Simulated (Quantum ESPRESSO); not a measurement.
Quantum ESPRESSO 7.5 runs on several systems. Levels: (1) DFT, PBE, plane waves, PseudoDojo 0.5 standard norm-conserving PBE (local tails restored to the Coulomb form); (2) DFT, PBE, plane waves, SSSP 1.1.2 efficiency PBE. Common settings: task = scf, tprnfor = true, tstress = false, diagonalization = david (default), mixing_mode = plain (default), mixing_beta = 0.7 (default), mixing_ndim = 8 (default).

One run each, counts alone.

```tsv
no.	system	kind	level	k_points	ecutwfc	ecutrho	occupations	k-points computed	bands	electrons	layout	SCF iterations
1	fluorite CaF2 with a vacancy (F16Ca7), unrelaxed at the host's lattice constant, 23 atoms	compound, bulk	(1)	2×2×2	84 Ry	336 Ry	smearing	3	109	182	8 ranks	9
2	fcc Al with 3 Cu on Al sites, atoms displaced (Al5Cu3), unrelaxed at the host's lattice constant, 8 atoms	metal, bulk	(1)	3×3×3	92 Ry	368 Ry	smearing	14	43	72	8 ranks	13
3	Al(111) slab of 9 layers, 1x1, atoms displaced (Al9), unrelaxed, 9 atoms	metal, slab or sheet	(2)	5×5×1	45 Ry	360 Ry	smearing	13	18	27	8 ranks	27
4	cubic fluorite ZrO2 (Zr2O4), 6 atoms	compound, bulk	(1)	7×7×7	84 Ry	336 Ry	fixed	44	24	48	8 ranks	15
5	bcc W, atoms displaced, 4 atoms	metal, bulk	(2)	3×6×6	45 Ry	360 Ry	smearing	56	34	56	8 ranks	11
6	Al(111) slab of 8 layers, 1x1 (Al8), unrelaxed, 8 atoms	metal, slab or sheet	(1)	14×14×1	40 Ry	160 Ry	smearing	24	16	24	8 ranks	27
7	zinc-blende InP with a vacancy, atoms displaced (P8In7), unrelaxed at the host's lattice constant, 15 atoms	compound, bulk	(2)	2×2×2	45 Ry	360 Ry	smearing	8	79	131	8 ranks	14
8	hcp Ti (Ti8), 8 atoms	metal, bulk	(1)	3×3×3	84 Ry	336 Ry	smearing	6	58	96	8 ranks	16
```

Changes, each made alone in every run:
A. mixing_mode: plain (default) → TF; mixing_beta: 0.7 (default) → 0.1
B. mixing_mode: plain (default) → TF; mixing_beta: 0.7 (default) → 1
C. mixing_mode: plain (default) → TF; mixing_beta: 0.7 (default) → 0.2

### Question
Predict, system by system, whether each change lowers, keeps or raises the SCF iterations (bar: a quarter, and three at the least).

### Answer
- A helps for no system and costs for 1, 2, 4, 5, 6, 7, 8; not converged: 3. Ratios by kind (compound, bulk: 1.7 to 2.8; metal, bulk: 1.5 to 1.7).
- B helps for 3, 5 and costs for 1; within the bar: 2, 4, 6, 7, 8. Ratios by kind (compound, bulk: 0.86 to 1.3; metal, bulk: 0.73 to 1.1; metal, slab or sheet: 0.70 to 1.1).
- C helps for no system and costs for 1, 3, 4, 5, 6, 7; within the bar: 2, 8. Ratios by kind (compound, bulk: 1.4 to 2.0; metal, bulk: 0.88 to 1.3; metal, slab or sheet: 1.5 to 2.1).

| no. | before | A (ratio) | B (ratio) | C (ratio) |
|---|---|---|---|---|
| 1 | 9 | 25 (2.8) | 12 (1.3) | 18 (2.0) |
| 2 | 13 | 22 (1.7) | 12 (0.92) | 14 (1.1) |
| 3 | 27 | not converged | 19 (0.70) | 41 (1.5) |
| 4 | 15 | 26 (1.7) | 14 (0.93) | 24 (1.6) |
| 5 | 11 | 16 (1.5) | 8 (0.73) | 14 (1.3) |
| 6 | 27 | 74 (2.7) | 29 (1.1) | 56 (2.1) |
| 7 | 14 | 27 (1.9) | 12 (0.86) | 20 (1.4) |
| 8 | 16 | 25 (1.6) | 17 (1.1) | 14 (0.88) |

Pairs with a ratio agree in their result (bars such as 1.0 meV/atom in energy, 10 meV/Å in forces (largest component)).
